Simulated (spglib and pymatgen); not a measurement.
# Ho$_{2}$(B$_{2}$Rh$_{3}$)$_{3}$: one structure

This cell was written in a non-standard basis with a shifted origin.

```
Ho2(B2Rh3)3
1.0
    2.77935     4.81398     8.52516
   -2.77935     4.81398    -8.52516
   -2.77935     4.81398     0.00000
B Ho Rh
6 2 9
Direct
  0.47755   0.16568   0.58497
  0.81088   0.83138   0.25260
  0.47755   0.49805   0.25260
  0.81088   0.49901   0.58497
  0.81088   0.16375   0.92023
  0.47755   0.83042   0.92023
  0.14422   0.45929   0.95803
  0.14422   0.87015   0.54717
  0.64422   0.16472   0.25260
  0.64422   0.82906   0.08826
  0.14422   0.66472   0.25260
  0.64422   0.50038   0.41694
  0.14422   0.32906   0.58826
  0.64422   0.82906   0.58826
  0.14422   0.00038   0.91694
  0.64422   0.16472   0.75260
  0.64422   0.50038   0.91694
```

**Question.** Reduce this cell to its standard setting and name the space group.

**Answer.** Hexagonal, point group 6/mmm, Pearson symbol hP17; the primitive cell holds 17 atoms. Sites, in one of the equivalent choices of origin:

Space group P6/mmm (No. 191); a = b = 5.5587 Å, c = 8.5252 Å, α = β = 90.00°, γ = 120.00°

| atom | site | symmetry | x | y | z |
|---|---|---|---|---|---|
| Ho | 2e | 6mm | 0.0000 | 0.0000 | 0.2946 |
| B | 2c | -6m2 | 0.3333 | 0.6667 | 0.0000 |
| B | 4h | 3m. | 0.3333 | 0.6667 | 0.3324 |
| Rh | 6i | 2mm | 0.5000 | 0.5000 | 0.1643 |
| Rh | 3g | mmm | 0.5000 | 0.5000 | 0.5000 |

The structure is the DFT-relaxed one (GGA, GGA+U or r2SCAN) of Materials Project entry mp-1224217. By spglib and pymatgen, symprec 0.01 Å.
